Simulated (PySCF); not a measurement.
Gas-phase reaction: SiH₄ + 4 SiCl = 4 SiHCl + Si

Computed with PySCF and rigid-rotor harmonic-oscillator thermochemistry at 1 bar. † marks an energy on the PBE0/def2-TZVP geometry and frequencies. MP2 freezes the core. Open shells (unrestricted): SiCl (multiplicity 2), Si (multiplicity 3); the rest are closed-shell singlets. Spin-orbit splitting is ignored; it lowers the true energy and changes the entropy of SiCl, Si. SiHCl: computed as isolated molecules; such fragments, hydroxides, amides, oligomers or adducts are transient or little studied in the gas. MP2 isn't extrapolated to the basis-set limit.

MP2/def2-SVP† gives ΔH°(298 K) = 74 kJ.

Question: What do r2SCAN/def2-TZVP†, ωB97M-V/def2-TZVP†, PBE0/def2-SVP† give?

Answer: r2SCAN/def2-TZVP†: 111 kJ; ωB97M-V/def2-TZVP†: 50 kJ; PBE0/def2-SVP†: 97 kJ. For scale, ΔH°(298 K) is 74 kJ at this level, 50 kJ at ωB97M-V/def2-TZVP†, and runs from 32 to 127 kJ over the 20 levels computed.
